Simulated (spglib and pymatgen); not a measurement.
A powder of Mg2TiO4 is tetragonal.

Simulated powder pattern, Cu Kα, λ = 1.54184 Å (kinematic, ideal powder, no thermal factors, no anomalous dispersion; the 18 strongest lines at most, above 1 %, up to 2θ = 90°):

```json
[
 {"2θ (°)": "14.81", "I/Imax (%)": "12"},
 {"2θ (°)": "18.21", "I/Imax (%)": "67"},
 {"2θ (°)": "23.56", "I/Imax (%)": "17"},
 {"2θ (°)": "25.93", "I/Imax (%)": "11"},
 {"2θ (°)": "29.88", "I/Imax (%)": "10"},
 {"2θ (°)": "29.99", "I/Imax (%)": "20"},
 {"2θ (°)": "35.22", "I/Imax (%)": "100"},
 {"2θ (°)": "35.40", "I/Imax (%)": "51"},
 {"2θ (°)": "42.77", "I/Imax (%)": "59"},
 {"2θ (°)": "43.08", "I/Imax (%)": "29"},
 {"2θ (°)": "56.56", "I/Imax (%)": "38"},
 {"2θ (°)": "56.95", "I/Imax (%)": "18"},
 {"2θ (°)": "62.08", "I/Imax (%)": "34"},
 {"2θ (°)": "62.33", "I/Imax (%)": "68"},
 {"2θ (°)": "73.54", "I/Imax (%)": "11"},
 {"2θ (°)": "78.55", "I/Imax (%)": "12"},
 {"2θ (°)": "89.00", "I/Imax (%)": "8.0"},
 {"2θ (°)": "89.22", "I/Imax (%)": "8.6"}
]
```

**Question.** Assign Miller indices and find the cell.

**Answer.** Centring P, a = 5.9801 Å, b = 5.9801 Å, c = 8.3982 Å, α = 90.00°, β = 90.00°, γ = 90.00°. Lines: 14.81° (100), 18.21° (101), 23.56° (111), 25.93° (102), 29.88° (200), 29.99° (112), 35.22° (211), 35.40° (103), 42.77° (220), 43.08° (004), 56.56° (321), 56.95° (105), 62.08° (400), 62.33° (224), 73.54° (413), 78.55° (404), 89.00° (503)+(433), 89.22° (415). The structure behind the pattern has space group P4₁22 (No. 91); the lines alone need not fix it.

Coordinates from mp-757031 of the Materials Project (computed, not measured). (spglib and pymatgen; tolerance 0.01 Å.)
